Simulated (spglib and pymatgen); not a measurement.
```yaml
crystal:
  lattice:
    - [4.27408, 0.00000, 0.00000]
    - [0.00000, 4.27408, 0.00000]
    - [0.00000, 0.00000, 9.77100]
  atoms:
    - { symbol: Er, position: [0.00000, 0.50000, 0.75286] }
    - { symbol: Er, position: [0.50000, 0.00000, 0.24714] }
    - { symbol: Cu, position: [0.50000, 0.50000, 0.50000] }
    - { symbol: Cu, position: [0.00000, 0.00000, 0.50000] }
    - { symbol: Sb, position: [0.50000, 0.50000, 0.00000] }
    - { symbol: Sb, position: [0.00000, 0.00000, 0.00000] }
    - { symbol: Sb, position: [0.00000, 0.50000, 0.34003] }
    - { symbol: Sb, position: [0.50000, 0.00000, 0.65997] }
```

Q: Compute the reciprocal basis b1, b2, b3 (a_i·b_j = 2π δ_ij).

A: rows in 1/Å:
```
1.4701  0.0000  0.0000
0.0000  1.4701  0.0000
0.0000  0.0000  0.6430
```

Zone volume 1.390 Å⁻³.

Q: How many irreducible k-points remain of a Γ-centred 8×8×4 mesh, with time reversal?

A: 45 of 256.

Coordinates from mp-1079261 of the Materials Project (computed, not measured). Worked out with spglib and pymatgen to 0.01 Å.
